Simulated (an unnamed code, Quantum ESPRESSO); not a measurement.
# Band edges of 1T-SbTeBr, 1 layer under strain, part 2 of 2

Wanted: deformation of the bands of 1T-SbTeBr, 1 layer, driven from Python.

Quantum ESPRESSO 7.5; plane-wave DFT, PBE, GBRV ultrasoft pseudopotentials; geometry by the unnamed code with PAW datasets.

So far: The structure; Relaxation with the unnamed code.

### Step 3. The script

Under ESM bc1 levels count from the vacuum, or from the mean of the two vacuum levels where the sheet has a dipole, so band edges at unlike strains can be compared.

Level of this step: plane-wave DFT, PBE, GBRV ultrasoft pseudopotentials (Quantum ESPRESSO 7.5).

Input file run.py:

```python
import json
import numpy as np
from ase import Atoms
from ase.calculators.espresso import Espresso, EspressoProfile

profile = EspressoProfile(command='mpirun -n 4 pw.x -nk 4', pseudo_dir='../pseudo')
pseudopotentials = {'Br': 'br_pbe_v1.4.uspp.F.UPF', 'Sb': 'sb_pbe_v1.4.uspp.F.UPF', 'Te': 'te_pbe_v1.uspp.F.UPF'}
system = {'ecutwfc': 40, 'ecutrho': 200, 'occupations': 'smearing', 'smearing': 'fd', 'degauss': 0.002}


def calculator(name, kpts, **extra):
    data = dict(control=dict(tprnfor=True, verbosity='high', disk_io='none'),
                system=system | extra,
                electrons=dict(conv_thr=1e-09, mixing_beta=0.4, mixing_mode='plain',
                               electron_maxstep=100))
    return Espresso(profile=profile, directory=name, pseudopotentials=pseudopotentials, kpts=kpts, input_data=data)


def centre(atoms):
    z = atoms.positions[:, 2]
    atoms.positions[:, 2] -= (z.max() + z.min()) / 2  # ESM wants the slab about z = 0
    return atoms

sheet = Atoms(
    ['Br', 'Sb', 'Te'],
    scaled_positions=[
        [0.6666666667, 0.3333333333, 0.4002492608],
        [0.0000000000, 0.0000000000, 0.4994798828],
        [0.3333333333, 0.6666666667, 0.5949838703]],
    cell=[
        [4.243283180688, 0.000000000000, 0.000000000000],
        [-2.121641590344, 3.674791029927, 0.000000000000],
        [0.000000000000, 0.000000000000, 18.012000402100]],
    pbc=True)

rows = []
for strain in [-0.03, -0.015, 0.0, 0.015, 0.03]:
    atoms = sheet.copy()
    atoms.set_cell(sheet.cell.array * [[1 + strain], [1 + strain], [1]], scale_atoms=True)
    atoms = centre(atoms)
    atoms.calc = calculator(f's{strain:+.3f}', (12, 12, 1), assume_isolated='esm', esm_bc='bc1', nbnd=18)
    energy = atoms.get_potential_energy()
    levels = np.array([atoms.calc.get_eigenvalues(kpt=i) for i in range(len(atoms.calc.get_ibz_k_points()))])
    top, bottom = levels[:, 13].max(), levels[:, 14].min()
    direct = (levels[:, 14] - levels[:, 13]).min()
    rows.append([strain, energy, top, bottom, direct])
    print(f'strain {strain:+.3f}: E = {energy:.5f} eV, valence top {top:.3f}, conduction bottom {bottom:.3f}, '
          f'gap {bottom - top:.3f}, least direct gap {direct:.3f} eV')

x, energy, top, bottom, direct = np.array(rows).T
area = np.linalg.norm(np.cross(*sheet.cell[:2]))
stiffness = np.polyfit(x, energy, 2)[0] / area * 16.0218  # C11 + C12, heights clamped
print(f'valence and conduction edges move by {np.polyfit(x, top, 1)[0]:.2f} and {np.polyfit(x, bottom, 1)[0]:.2f} eV per unit biaxial strain')
print(f'C11 + C12 with clamped heights: {stiffness:.1f} N/m')
json.dump(dict(rows=rows, stiffness=stiffness), open('result.json', 'w'))
```

The run is started by

```
OMP_NUM_THREADS=1 python run.py
```

The log of the run:

```text
strain -0.030: E = -3515.35174 eV, valence top -5.650, conduction bottom -4.194, gap 1.456, least direct gap 1.872 eV
strain -0.015: E = -3515.39591 eV, valence top -5.773, conduction bottom -4.374, gap 1.399, least direct gap 1.844 eV
strain +0.000: E = -3515.41004 eV, valence top -5.885, conduction bottom -4.539, gap 1.346, least direct gap 1.762 eV
strain +0.015: E = -3515.39732 eV, valence top -5.988, conduction bottom -4.691, gap 1.297, least direct gap 1.681 eV
strain +0.030: E = -3515.36067 eV, valence top -6.080, conduction bottom -4.830, gap 1.250, least direct gap 1.600 eV
valence and conduction edges move by -7.17 and -10.59 eV per unit biaxial strain
C11 + C12 with clamped heights: 61.5 N/m
```

The input that ASE wrote for the first run, and its log:

```
&CONTROL
   verbosity        = 'high'
   tprnfor          = .true.
   disk_io          = 'none'
   pseudo_dir       = '../pseudo'
/
&SYSTEM
   nbnd             = 18
   ecutwfc          = 40
   ecutrho          = 200
   occupations      = 'smearing'
   degauss          = 0.002
   smearing         = 'fd'
   assume_isolated  = 'esm'
   esm_bc           = 'bc1'
   ntyp             = 3
   nat              = 3
   ibrav            = 0
/
&ELECTRONS
   electron_maxstep = 100
   conv_thr         = 1e-09
   mixing_mode      = 'plain'
   mixing_beta      = 0.4
/
&IONS
/
&CELL
/
&FCP
/
&RISM
/
ATOMIC_SPECIES
Br 79.904 br_pbe_v1.4.uspp.F.UPF
Sb 121.76 sb_pbe_v1.4.uspp.F.UPF
Te 127.6 te_pbe_v1.uspp.F.UPF

K_POINTS automatic
12 12 1  0 0 0

CELL_PARAMETERS angstrom
4.11598468526736 0.00000000000000 0.00000000000000
-2.05799234263368 3.56454729902919 0.00000000000000
0.00000000000000 0.00000000000000 18.01200040210000

ATOMIC_POSITIONS angstrom
Br 2.0579923428 1.1881824329 -1.7537799323  
Sb 0.0000000000 0.0000000000 0.0335620711  
Te -0.0000000002 2.3763648661 1.7537799323
```

```text
Program PWSCF v.7.5 starts
[citation notice left out]

     Parallel version (MPI & OpenMP), running on       4 processor cores
     Number of MPI processes:                 4
     Threads/MPI process:                     1

     MPI processes distributed on     1 nodes
[... 1 line left out ...]

Warning: card &CELL ignored
Warning: card &FCP ignored
Warning: card &RISM ignored

     Current dimensions of program PWSCF are:
     Max number of different atomic species (ntypx) = 10
     Max number of k-points (npk) =  40000
     Max angular momentum in pseudopotentials (lmaxx) =  4
     Message from routine setup:
     using ibrav=0 with symmetry is DISCOURAGED, use correct ibrav instead

     K-points division:     npool     =       4
     Subspace diagonalization in iterative solution of the eigenvalue problem:
     a serial algorithm will be used

     G-vector sticks info
     --------------------
     sticks:   dense  smooth     PW     G-vecs:    dense   smooth      PW
     Sum         847     673    199                85359    61097    9777

     Using Slab Decomposition

     bravais-lattice index     =            0
     lattice parameter (alat)  =       7.7781  a.u.
     unit-cell volume          =    1783.3504 (a.u.)^3
     number of atoms/cell      =            3
     number of atomic types    =            3
     number of electrons       =        28.00
     number of Kohn-Sham states=           18
     kinetic-energy cutoff     =      40.0000  Ry
     charge density cutoff     =     200.0000  Ry
     scf convergence threshold =      1.0E-09
     mixing beta               =       0.4000
     number of iterations used =            8  plain     mixing
     Exchange-correlation= SLA  PW   PBE  PBE
                           (   1   4   3   4   0   0   0)

     Effective Screening Medium Method
     =================================
     Boundary Conditions: Vacuum-Slab-Vacuum
     total charge in unit cell        =   0.0000
     grid points for fit at edges     =        4

[... 10 lines left out ...]
     PseudoPot. # 1 for Br read from file:
     ../pseudo/br_pbe_v1.4.uspp.F.UPF
     Pseudo is Ultrasoft + core correction, Zval =  7.0
     Generated by new atomic code, or converted to UPF format
     Using radial grid of  879 points,  6 beta functions with:
                l(1) =   0
                l(2) =   0
                l(3) =   1
                l(4) =   1
                l(5) =   2
                l(6) =   2
     Q(r) pseudized with  8 coefficients,  rinner =    1.100   1.100   1.100
                                                       1.100   1.100

     PseudoPot. # 2 for Sb read from file:
     ../pseudo/sb_pbe_v1.4.uspp.F.UPF
     Pseudo is Ultrasoft + core correction, Zval = 15.0
     Generated by new atomic code, or converted to UPF format
     Using radial grid of  891 points,  6 beta functions with:
                l(1) =   0
[... 440 lines left out ...]

          k = 0.0000 0.0000 0.0000 (  7647 PWs)   bands (ev):

   -34.6081 -34.6081 -34.6021 -34.5991 -34.5991 -20.2765 -17.6176 -13.0102
    -7.8556  -7.5538  -7.5538  -6.2994  -6.2994  -6.1214  -4.1942  -3.3987
    -3.3987  -0.9792

     occupation numbers
     1.0000   1.0000   1.0000   1.0000   1.0000   1.0000   1.0000   1.0000
     1.0000   1.0000   1.0000   1.0000   1.0000   1.0000   0.0000   0.0000
     0.0000   0.0000

[... 144 lines left out ...]

     the Fermi energy is    -4.9135 ev

!    total energy              =    -258.37361008 Ry
     estimated scf accuracy    <          1.8E-10 Ry
     smearing contrib. (-TS)   =      -0.00000000 Ry
     internal energy E=F+TS    =    -258.37361008 Ry

     The total energy is F=E-TS. E is the sum of the following terms:
     one-electron contribution =     442.49189051 Ry
     hartree contribution      =    -220.09535953 Ry
     xc contribution           =     -84.59870985 Ry
     ewald contribution        =    -396.17143122 Ry

     convergence has been achieved in  17 iterations

     negative rho (up, down):  1.609E-04 0.000E+00

     Forces acting on atoms (cartesian axes, Ry/au):

     atom    1 type  1   force =     0.00000000    0.00000000   -0.01212509
     atom    2 type  2   force =     0.00000000    0.00000000   -0.00610855
     atom    3 type  3   force =     0.00000000    0.00000000    0.01827251
     The non-local contrib.  to forces
     atom    1 type  1   force =     0.00000000    0.00000000   -0.01038784
     atom    2 type  2   force =     0.00000000    0.00000000    0.31269156
     atom    3 type  3   force =     0.00000000    0.00000000    0.16151653
     The ionic contribution  to forces
     atom    1 type  1   force =    -0.00000000    0.00000000  -32.44295802
     atom    2 type  2   force =    -0.00000000   -0.00000000    3.46558529
     atom    3 type  3   force =     0.00000000   -0.00000000   28.97737274
     The local contribution  to forces
     atom    1 type  1   force =    -0.00000000    0.00000000   32.45695563
     atom    2 type  2   force =     0.00000000   -0.00000000   -3.78506538
     atom    3 type  3   force =     0.00000000   -0.00000000  -29.14971503
     The core correction contribution to forces
     atom    1 type  1   force =     0.00000000   -0.00000000   -0.01575921
     atom    2 type  2   force =     0.00000000   -0.00000000    0.00057213
     atom    3 type  3   force =    -0.00000000    0.00000000    0.02909735
     The Hubbard contrib.    to forces
     atom    1 type  1   force =     0.00000000    0.00000000    0.00000000
     atom    2 type  2   force =     0.00000000    0.00000000    0.00000000
     atom    3 type  3   force =     0.00000000    0.00000000    0.00000000
     The SCF correction term to forces
     atom    1 type  1   force =    -0.00000000    0.00000000    0.00002436
     atom    2 type  2   force =    -0.00000000   -0.00000000    0.00010786
     atom    3 type  3   force =    -0.00000000    0.00000000    0.00000093

     Total force =     0.022764     Total SCF correction =     0.000111
     Message from routine punch:
     Nothing written, as per user request (disk_io='none')

[... 1 line left out ...]

[... 1 line left out ...]

[... 1 line left out ...]

[... 3 lines left out ...]

[... 1 line left out ...]

[... 2 lines left out ...]

[... 1 line left out ...]

[... 1 line left out ...]

=------------------------------------------------------------------------------=
   JOB DONE.
=------------------------------------------------------------------------------=
```

Numbers from this step:

- biaxial stiffness: 61.48 N/m

Band edge from the vacuum level against biaxial strain:

```csv
biaxial strain (%),valence top (eV),conduction bottom (eV)
-3.00,-5.65,-4.19
-1.50,-5.77,-4.37
0.00,-5.89,-4.54
1.50,-5.99,-4.69
3.00,-6.08,-4.83
```

The gap by biaxial strain:

```csv
biaxial strain (%),on the mesh (eV),least direct (eV)
-3.00,1.46,1.87
-1.50,1.40,1.84
0.00,1.35,1.76
1.50,1.30,1.68
3.00,1.25,1.60
```

The energy over the lowest by biaxial strain:

```csv
biaxial strain (%),energy over the lowest (meV)
-3.00,58.3
-1.50,14.1
0.00,0
1.50,12.7
3.00,49.4
```

### Step 4. Running the series: PBEsol, GBRV ultrasoft

Level of this step: plane-wave DFT, PBEsol, GBRV ultrasoft pseudopotentials (Quantum ESPRESSO 7.5).

run.py, as its differences from the input of step 3:

```diff
@@ -6,3 +6,3 @@
 profile = EspressoProfile(command='mpirun -n 4 pw.x -nk 4', pseudo_dir='../pseudo')
-pseudopotentials = {'Br': 'br_pbe_v1.4.uspp.F.UPF', 'Sb': 'sb_pbe_v1.4.uspp.F.UPF', 'Te': 'te_pbe_v1.uspp.F.UPF'}
+pseudopotentials = {'Br': 'br_pbesol_v1.4.uspp.F.UPF', 'Sb': 'sb_pbesol_v1.4.uspp.F.UPF', 'Te': 'te_pbesol_v1.uspp.F.UPF'}
 system = {'ecutwfc': 40, 'ecutrho': 200, 'occupations': 'smearing', 'smearing': 'fd', 'degauss': 0.002}
```

The run is started by

```
OMP_NUM_THREADS=1 python run.py
```

The log of the run:

```text
strain -0.030: E = -3423.43010 eV, valence top -5.696, conduction bottom -4.298, gap 1.399, least direct gap 1.843 eV
strain -0.015: E = -3423.43333 eV, valence top -5.817, conduction bottom -4.474, gap 1.344, least direct gap 1.794 eV
strain +0.000: E = -3423.40826 eV, valence top -5.928, conduction bottom -4.635, gap 1.293, least direct gap 1.713 eV
strain +0.015: E = -3423.35802 eV, valence top -6.029, conduction bottom -4.783, gap 1.246, least direct gap 1.633 eV
strain +0.030: E = -3423.28543 eV, valence top -6.120, conduction bottom -4.918, gap 1.202, least direct gap 1.553 eV
valence and conduction edges move by -7.06 and -10.33 eV per unit biaxial strain
C11 + C12 with clamped heights: 57.7 N/m
```

This step gave:

| Quantity | Value |
| --- | --- |
| biaxial stiffness | 57.68 N/m |

The band edge from the vacuum level by biaxial strain:

```csv
biaxial strain (%),valence top (eV),conduction bottom (eV)
-3.00,-5.70,-4.30
-1.50,-5.82,-4.47
0.00,-5.93,-4.63
1.50,-6.03,-4.78
3.00,-6.12,-4.92
```

The gap by biaxial strain:

```csv
biaxial strain (%),on the mesh (eV),least direct (eV)
-3.00,1.40,1.84
-1.50,1.34,1.79
0.00,1.29,1.71
1.50,1.25,1.63
3.00,1.20,1.55
```

Energy over the lowest against biaxial strain:

```csv
biaxial strain (%),energy over the lowest (meV)
-3.00,3.23
-1.50,0
0.00,25.1
1.50,75.3
3.00,148
```

### Step 5. Running the series, with ecutwfc = 10

Another try, with an input changed as a hurried user might.

Level of this step: plane-wave DFT, PBE, GBRV ultrasoft pseudopotentials (Quantum ESPRESSO 7.5).

run.py, as its differences from the input of step 3:

```diff
@@ -7,3 +7,3 @@
 pseudopotentials = {'Br': 'br_pbe_v1.4.uspp.F.UPF', 'Sb': 'sb_pbe_v1.4.uspp.F.UPF', 'Te': 'te_pbe_v1.uspp.F.UPF'}
-system = {'ecutwfc': 40, 'ecutrho': 200, 'occupations': 'smearing', 'smearing': 'fd', 'degauss': 0.002}
+system = {'ecutwfc': 10, 'ecutrho': 200, 'occupations': 'smearing', 'smearing': 'fd', 'degauss': 0.002}
 
@@ -14,3 +14,3 @@
                 electrons=dict(conv_thr=1e-09, mixing_beta=0.4, mixing_mode='plain',
-                               electron_maxstep=100))
+                               electron_maxstep=60))
     return Espresso(profile=profile, directory=name, pseudopotentials=pseudopotentials, kpts=kpts, input_data=data)
@@ -36,3 +36,3 @@
 rows = []
-for strain in [-0.03, -0.015, 0.0, 0.015, 0.03]:
+for strain in [-0.03, -0.015, 0.0]:
     atoms = sheet.copy()
```

The run is started by

```
OMP_NUM_THREADS=1 python run.py
```

The log of the run:

```text
strain -0.030: E = -3129.25610 eV, valence top -7.347, conduction bottom -6.245, gap 1.103, least direct gap 1.103 eV
strain -0.015: E = -3129.96868 eV, valence top -7.354, conduction bottom -6.343, gap 1.011, least direct gap 1.011 eV
strain +0.000: E = -3130.12712 eV, valence top -7.464, conduction bottom -6.456, gap 1.008, least direct gap 1.008 eV
valence and conduction edges move by -3.90 and -7.06 eV per unit biaxial strain
C11 + C12 with clamped heights: 1265.3 N/m
```

The run finished, but its numbers are not taken as the system's. The fault: a cutoff far too low.

Beside the run it was changed from:

```csv
quantity,this run,unchanged run,difference
biaxial stiffness (N/m),1265,61.48,1204
SCF iterations,66,87,
```

The changed run covers the first three points of the series alone, which enters its fits.

The physical values in this table move by up to 2e+03 %.

### Step 6. By hand

Under equal strain ε in the plane, E = A (C11 + C12) ε². From the points at ±1.5 %: d²E/dε² = (14.13 + 12.72 − 2 × 0.00) meV / 0.015² = 119 eV, and 119/(2 × 15.593 Å²) × 16.02 = 61 N/m.

### Step 7. Results

* C11 + C12, heights clamped, PBE, GBRV ultrasoft: 61 N/m
* gap on the mesh at zero strain, PBE, GBRV ultrasoft: 1.35 eV
* valence top below the mean of the two vacuum levels at zero strain, PBE, GBRV ultrasoft: 5.89 eV
* shift of the valence top per unit biaxial strain, PBE, GBRV ultrasoft: -7.2 eV
* shift of the conduction bottom per unit biaxial strain, PBE, GBRV ultrasoft: -10.6 eV
* C11 + C12, heights clamped, PBEsol, GBRV ultrasoft: 58 N/m
* gap on the mesh at zero strain, PBEsol, GBRV ultrasoft: 1.29 eV
* valence top below the mean of the two vacuum levels at zero strain, PBEsol, GBRV ultrasoft: 5.93 eV
* shift of the valence top per unit biaxial strain, PBEsol, GBRV ultrasoft: -7.1 eV
* shift of the conduction bottom per unit biaxial strain, PBEsol, GBRV ultrasoft: -10.3 eV

The sheet's biaxial stiffness comes to 61 N/m and its gap at zero strain to 1.35 eV (PBE, GBRV ultrasoft). From −3 % to +3 % the gap on the mesh goes from 1.46 to 1.25 eV; it is indirect at every strain. Heights are clamped under strain, which makes a sheet with several atomic planes too stiff. Zero strain is the PBE cell; under PBEsol the energy is lowest near -2.2 %, so its stiffness is taken away from its own minimum. Semilocal gaps are too small. The sheet carries a dipole, so the two faces have unlike vacuum levels and the zero lies between them. Spin-orbit coupling is left out; depending on the atoms that carry the levels of interest, it can split and shift them by tens to hundreds of meV.

[Logs are printed without paths, hosts, clocks, repeated set-up lines and the standing remarks that a program may print on its own settings, such as how far it seeks lower states.]

[Hosts, paths, dates, database ids (printed as entryN), source tags and the programs' standing remarks are cut or masked in the printed files.]

[Maps of the electrostatic potential energy from the unnamed code leave out the sawtooth potential of an applied field or a dipole correction, so their vacuum need not be flat; planar profiles and work functions include it.]
